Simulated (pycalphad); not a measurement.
Source of the numbers: pycalphad with the COST 507 light-alloy database (1999); pressure 1 atm. These are 1990s assessments: newer ones move some temperatures and phases. Amounts are mole fractions of atoms. Diffusion is slow at the low end, where real alloys seldom reach equilibrium.

Give the equilibrium state of Al-0.64Mg-2.3Cu (at.%) at 840 K.

fcc, fraction 0.944, with 0.55 Mg, 1.6 Cu at.%; liquid, fraction 0.056, with 2.1 Mg, 13.5 Cu at.%.

Give the equilibrium state of Al-0.64Mg-2.3Cu (at.%) at 440 K.

fcc, fraction 0.926, with 0.12 Mg, 0.02 Cu at.%; ALCU_THETA, fraction 0.053, with no Mg, 33.3 Cu at.%; SPHASE, fraction 0.021, with 25.0 Mg, 25.0 Cu at.%.

Database names, with the compositions (at.%) that they take in these runs: ALCU_THETA: Al 67 Cu 32; SPHASE: Al 50 Mg 25 Cu 25. An entry "none" or "no" means that the model of the phase leaves that element out.
